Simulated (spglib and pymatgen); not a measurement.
LaMg2Cu9: one structure

```
CELL_PARAMETERS angstrom
      5.03826     0.00000     0.00000
     -2.51913     4.36326     0.00000
      0.00000     0.00000    16.04068
ATOMIC_POSITIONS crystal
  La 0.66667 0.33333 0.25000
  La 0.33333 0.66667 0.75000
  Mg 0.66667 0.33333 0.02984
  Mg 0.33333 0.66667 0.97016
  Mg 0.33333 0.66667 0.52984
  Mg 0.66667 0.33333 0.47016
  Cu 0.00000 0.00000 0.50000
  Cu 0.00000 0.00000 0.00000
  Cu 0.00000 0.00000 0.75000
  Cu 0.00000 0.00000 0.25000
  Cu 0.66667 0.33333 0.75000
  Cu 0.33333 0.66667 0.25000
  Cu 0.33541 0.16771 0.62203
  Cu 0.66459 0.83229 0.37797
  Cu 0.16771 0.33541 0.12203
  Cu 0.83229 0.66459 0.87797
  Cu 0.83229 0.16771 0.62203
  Cu 0.16771 0.83229 0.37797
  Cu 0.66459 0.83229 0.12203
  Cu 0.33541 0.16771 0.87797
  Cu 0.83229 0.66459 0.62203
  Cu 0.16771 0.33541 0.37797
  Cu 0.16771 0.83229 0.12203
  Cu 0.83229 0.16771 0.87797
```

### Question
Give the reciprocal lattice vectors (with 2π) and the volume of the Brillouin zone.

### Answer
rows in 1/Å:
```
1.2471  0.7200  0.0000
0.0000  1.4400  0.0000
0.0000  0.0000  0.3917
```

Zone volume 0.7034 Å⁻³.

### Question
Reduce the Γ-centred 5×5×2 Monkhorst–Pack mesh by symmetry and time reversal: how many points are left?

### Answer
10 of 50.

Coordinates from mp-510643 of the Materials Project (computed, not measured). Analysis: spglib and pymatgen, 0.01 Å.
